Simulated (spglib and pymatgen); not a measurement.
Space group Immm (No. 71); a = 4.559 Å, b = 6.188 Å, c = 17.845 Å, α = β = γ = 90.00°

```
atom  site  symmetry       x       y       z
----  ----  --------  ------  ------  ------
Cs      4j       mm2  0.0000  0.5000  0.1411
B       4j       mm2  0.5000  0.0000  0.0675
S       4j       mm2  0.5000  0.0000  0.1647
S       4h       m2m  0.5000  0.2299  0.0000
```

Describe the stacking of atomic layers parallel to (011) and the surface mesh of an ideal cut.

Surface mesh 4.559 Å × 9.715 Å, angle 103.6°, area 43.05 Å². The stacking repeats (up to a lateral shift) every 5.846 Å. Layers (atoms within 0.1 Å grouped), per mesh:

| layer | height (Å) | atoms | gap to next (Å) |
|---|---|---|---|
| 1 | 0.00 | Cs | 0.75 |
| 2 | 0.75 | S | 0.38 |
| 3 | 1.14 | S | 0.57 |
| 4 | 1.70 | B | 0.79 |
| 5 | 2.49 | B | 0.57 |
| 6 | 3.06 | S | 0.38 |
| 7 | 3.44 | S | 0.75 |
| 8 | 4.20 | Cs | 1.65 |

Coordinates from mp-1228848 of the Materials Project (computed, not measured). By spglib and pymatgen, symprec 0.01 Å.
